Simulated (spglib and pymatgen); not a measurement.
Ba3(ZnAs2)2 in C2/m

```cif
data_As8Ba6Zn4
_chemical_formula_sum 'Ba6 Zn4 As8'
_space_group_name_H-M_alt 'C2/m'
_space_group_IT_number 12
_space_group_name_Hall '-C 2y'
_cell_length_a 17.01600
_cell_length_b 4.49796
_cell_length_c 7.27891
_cell_angle_alpha 90.000
_cell_angle_beta 113.260
_cell_angle_gamma 90.000
loop_
_space_group_symop_operation_xyz
  'x, y, z'
  '-x, -y, -z'
  '-x, y, -z'
  'x, -y, z'
  'x+1/2, y+1/2, z'
  '-x+1/2, -y+1/2, -z'
  '-x+1/2, y+1/2, -z'
  'x+1/2, -y+1/2, z'
loop_
_atom_site_label
_atom_site_type_symbol
_atom_site_symmetry_multiplicity
_atom_site_Wyckoff_symbol
_atom_site_fract_x
_atom_site_fract_y
_atom_site_fract_z
_atom_site_occupancy
Ba1 Ba 4 i 0.14427 0.00000 0.58382 1
Ba2 Ba 2 a 0.00000 0.00000 0.00000 1
Zn1 Zn 4 i 0.32890 0.00000 0.03878 1
As1 As 4 i 0.20587 0.00000 0.16104 1
As2 As 4 i 0.48801 0.00000 0.32007 1
```

Task: Decompose the zone-centre vibrations into irreducible representations and say which are IR or Raman active.

Result: Point group 2/m, 9 atoms in the primitive cell, 27 modes. Γ = 8Ag + 4Bg + 5Au + 10Bu. Acoustic: Au + 2Bu. IR active: 4Au + 8Bu. Raman active: 8Ag + 4Bg. Silent: none. (Labels as in phonopy's character tables, standard setting.)

The structure is the DFT-relaxed one (GGA, GGA+U or r2SCAN) of Materials Project entry mp-1079622. Worked out with spglib and pymatgen to 0.01 Å.
